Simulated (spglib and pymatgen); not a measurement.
Simulated powder pattern, Cu Kα1, λ = 1.54056 Å (kinematic, ideal powder, no thermal factors, no anomalous dispersion; the 14 strongest lines at most, above 1 %, up to 2θ = 90°):

| 2θ (°) | I/Imax (%) |
|---|---|
| 15.79 | 22 |
| 22.41 | 11 |
| 25.09 | 13 |
| 32.14 | 23 |
| 34.12 | 100 |
| 35.78 | 24 |
| 46.43 | 11 |
| 47.23 | 12 |
| 48.68 | 9.3 |
| 53.03 | 14 |
| 54.37 | 8.4 |
| 59.97 | 10 |
| 67.99 | 9.7 |
| 78.09 | 8.6 |

Problem. To which candidate does the pattern belong?
A. LaMg2Ni, Cmcm (No. 63), a = 4.2200 Å, b = 10.1464 Å, c = 8.2961 Å, α = β = γ = 90.00°
B. La2MgCu2, P4/mbm (No. 127), a = b = 7.9285 Å, c = 3.9080 Å, α = β = γ = 90.00°
C. MgZnCu, Imma (No. 74), a = 4.9951 Å, b = 5.0561 Å, c = 7.0589 Å, α = β = γ = 90.00°
D. LaMgNi4, F-43m (No. 216), a = b = c = 7.0734 Å, α = β = γ = 90.00°

Solution. B, La2MgCu2, P4/mbm (No. 127), a = b = 7.9285 Å, c = 3.9080 Å, α = β = γ = 90.00°

Other candidates: LaMg2Ni, DFT-relaxed, Materials Project mp-11200; LaMgNi4, DFT-relaxed, Materials Project mp-3289; MgZnCu, DFT-relaxed, Materials Project mp-1221951.

Structure: Materials Project mp-11086, relaxed with DFT. (spglib and pymatgen; tolerance 0.01 Å.)
